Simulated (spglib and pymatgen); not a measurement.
```cif
data_As2Fe2Na2
_chemical_formula_sum 'Na2 Fe2 As2'
_space_group_name_H-M_alt 'P4/nmm :1'
_space_group_IT_number 129
_space_group_name_Hall 'P 4ab 2ab -1ab'
_cell_length_a 3.87677
_cell_length_b 3.87677
_cell_length_c 7.32217
_cell_angle_alpha 90.000
_cell_angle_beta 90.000
_cell_angle_gamma 90.000
loop_
_space_group_symop_operation_xyz
  'x, y, z'
  '-y+1/2, x+1/2, z'
  '-x, -y, z'
  'y+1/2, -x+1/2, z'
  'x+1/2, -y+1/2, -z'
  '-y, -x, -z'
  '-x+1/2, y+1/2, -z'
  'y, x, -z'
  '-x+1/2, -y+1/2, -z'
  'y, -x, -z'
  'x+1/2, y+1/2, -z'
  '-y, x, -z'
  '-x, y, z'
  'y+1/2, x+1/2, z'
  'x, -y, z'
  '-y+1/2, -x+1/2, z'
loop_
_atom_site_label
_atom_site_type_symbol
_atom_site_symmetry_multiplicity
_atom_site_Wyckoff_symbol
_atom_site_fract_x
_atom_site_fract_y
_atom_site_fract_z
_atom_site_occupancy
Na1 Na 2 c 0.00000 0.50000 0.35718 1
Fe1 Fe 2 a 0.00000 0.00000 0.00000 1
As1 As 2 c 0.50000 0.00000 0.21372 1
```

### Question
How many optical modes are there at Γ, of which symmetry, and which show in IR and Raman spectra?

### Answer
Point group 4/mmm, 6 atoms in the primitive cell, 18 modes. Γ = 2A1g + B1g + 3Eg + 3A2u + 3Eu. Acoustic: A2u + Eu. IR active: 2A2u + 2Eu. Raman active: 2A1g + B1g + 3Eg. Silent: none. (Labels as in phonopy's character tables, standard setting.)

Structure: Materials Project mp-22152, relaxed with DFT. By spglib and pymatgen, symprec 0.01 Å.
